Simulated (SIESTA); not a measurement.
SIESTA run on TeO3 (P1, 8 atoms in the cell): self-consistent single point.

Computed with GGA PBEsol, numerical atomic orbitals DZP, PseudoDojo PBEsol standard norm-conserving potentials (rewritten from UPF to PSML) in SIESTA.

The change in words: atoms moved at random. Reference geometry:
```xyz
8
Lattice="2.5846 -4.4742 0.0000 2.5846 4.4742 0.0000 -1.6380 0.0000 4.8021" Properties=species:S:1:pos:R:3 pbc="T T T"
Te     2.5846     2.9847     0.0000
Te     2.5846    -2.9847     0.0000
O     -0.0318     1.6947     3.7256
O      3.5629    -1.6947     1.0764
O      3.5629     1.6947     1.0764
O     -0.0318    -1.6947     3.7256
O      0.6191     0.0000     1.0835
O      2.9121     0.0000     3.7185
```

Reference input (self-consistent single point, DFT, GGA PBEsol, numerical atomic orbitals DZP, PseudoDojo PBEsol standard norm-conserving potentials (rewritten from UPF to PSML)): XC.functional = GGA; XC.authors = PBEsol; potentials = PseudoDojo PBEsol standard; PAO.BasisSize = DZP; PAO.EnergyShift = 0.005 Ry; MeshCutoff = 300 Ry; kgrid.MonkhorstPack = 4 4 4; OccupationFunction = FD; ElectronicTemperature = 580.23 K; MaxSCFIterations = 150; SCF.Mixer.Method = Pulay; SCF.Mixer.Weight = 0.2. This run's input differs from it in these lines:

```diff
@@ -18,10 +18,10 @@
 %block AtomicCoordinatesAndAtomicSpecies
-     2.584585000    2.984732149    0.000000000  1
-     2.584585000   -2.984732149    0.000000000  1
-    -0.031776647    1.694733688    3.725631006  2
-     3.562945647   -1.694733688    1.076429994  2
-     3.562945647    1.694733688    1.076429994  2
-    -0.031776647   -1.694733688    3.725631006  2
-     0.619056909    0.000000000    1.083537044  2
-     2.912112091   -0.000000000    3.718523956  2
+     2.571670701    3.023747086    0.001459827  1
+     2.618501774   -3.001125581   -0.036375612  1
+     0.037904580    1.647642838    3.729227750  2
+     3.645996479   -1.637392469    1.080876702  2
+     3.493108418    1.694854491    1.123269297  2
+    -0.030443451   -1.726339366    3.643890324  2
+     0.606657645   -0.029301470    1.127547933  2
+     2.819283438    0.027918946    3.736286780  2
 %endblock AtomicCoordinatesAndAtomicSpecies
```

Output (repeated stretches shortened):

```
        iscf     Eharris(eV)        E_KS(eV)     FreeEng(eV)     dDmax    Ef(eV) dHmax(eV)
   scf:    1    -8291.810755    -8355.041825    -8355.041825  1.555544 -6.116348 13.071228
   scf:    2    -8375.847588    -8366.849627    -8366.849627  0.338750 -6.340493  6.898207
   scf:    3    -8371.242096    -8370.107115    -8370.107115  0.377269 -5.849893  1.388157
   scf:    4    -8370.228677    -8370.185516    -8370.185516  0.068953 -6.089431  0.559864
   scf:    5    -8370.174583    -8370.191732    -8370.191732  0.055680 -6.084881  0.417854
   [... 2 lines left out ...]
   scf:    8    -8370.201028    -8370.200921    -8370.200921  0.001873 -6.102228  0.008168
   scf:    9    -8370.200939    -8370.200930    -8370.200930  0.000236 -6.101325  0.005349
   scf:   10    -8370.200938    -8370.200934    -8370.200934  0.000225 -6.099272  0.001923
   scf:   11    -8370.200935    -8370.200935    -8370.200935  0.000085 -6.098641  0.000681
SCF Convergence by DM+H criterion
max |DM_out - DM_in|         :     0.0000851535
max |H_out - H_in|      (eV) :     0.0006805133
SCF cycle converged after 11 iterations

Using DM_out to compute the final energy and forces

siesta: E_KS(eV) =            -8370.2009

siesta: E_KS - E_eggbox =     -8370.2009

siesta: Atomic forces (eV/Ang):
     1    2.487740   -1.796039   -0.970979
     2   -1.341927    1.922961    1.898650
     3    0.014979   -0.857758   -1.679199
     4   -2.974874   -0.251315    1.910543
     5    1.256825   -0.536765    0.154980
     6    0.124628    0.791076   -0.708947
     7    1.163348    1.211188    1.371302
     8   -0.728742   -0.483997   -1.967679
   Tot    0.001976   -0.000649    0.008671
   Max    2.974874
   Res    1.413525    sqrt( Sum f_i^2 / 3N )
   Max    2.974874    constrained

   [... lines left out ...]
siesta: FreeEng =     -8370.200935
siesta: Cell volume =        111.061340 Ang**3
siesta:         144.63555743        298.29336282  kBar
   [... lines left out ...]
   [... 9 lines left out ...]

mulliken: Qtot =       68.000

Mulliken Atomic Populations:
Atom #   charge [q] valence [e]  Species
     1     1.428134   14.571866  Te
     2     1.430385   14.569615  Te
     3    -0.489498    6.489498  O
     4    -0.497219    6.497219  O
     5    -0.444087    6.444087  O
     6    -0.462087    6.462087  O
     7    -0.480229    6.480229  O
     8    -0.485400    6.485400  O
 Total    -0.000000
```

The run converged in 11 iterations. Against the reference run the free energy goes up by 1.4 meV/atom, the pressure goes from 18.48 to 14.46 GPa, the largest force goes from 2.337 to 3.544 eV/Å and the gap on the mesh goes from 2.320 to 1.871 eV.

The starting cell comes from a database of computed structures (which also holds hypothetical and non-ambient phases and stackings), without a prior relaxation at this level. For this run, on top of that: atoms moved at random. Spin-orbit coupling is off. Values carry the incompleteness of an atom-centred basis. With a pressure of about 14 GPa the cell is away from its equilibrium volume at this level. Forces in this geometry exceed 1 eV/Å.

Cost on one core of a shared machine: roughly 40 s.
